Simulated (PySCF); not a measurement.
Gas-phase reaction: 2 SiO(OH)2 + 2 H2 → 2 SiH4 + 3 O2

Method: PySCF energies plus ideal-gas RRHO corrections (1 bar). † marks an energy on the PBE0/def2-TZVP geometry and frequencies; other levels use their own. Open shells (unrestricted): O2 (multiplicity 3); the rest are closed-shell singlets. B3LYP is the form with VWN-RPA correlation. SiO(OH)2: computed as isolated molecules; such fragments, hydroxides, amides, oligomers or adducts are transient or little studied in the gas.

HF/def2-TZVP† gives ΔH°(298 K) = 1352 kJ.

Problem. What do B3LYP/def2-TZVP†, ωB97X-V/def2-TZVP†, PBE0/def2-TZVP give?

Solution. B3LYP/def2-TZVP†: 1520 kJ; ωB97X-V/def2-TZVP†: 1509 kJ; PBE0/def2-TZVP: 1499 kJ. For scale, ΔH°(298 K) is 1352 kJ at this level, 1599 kJ at ωB97M-V/def2-TZVP†, and runs from 1193 to 2354 kJ over the 20 levels computed.
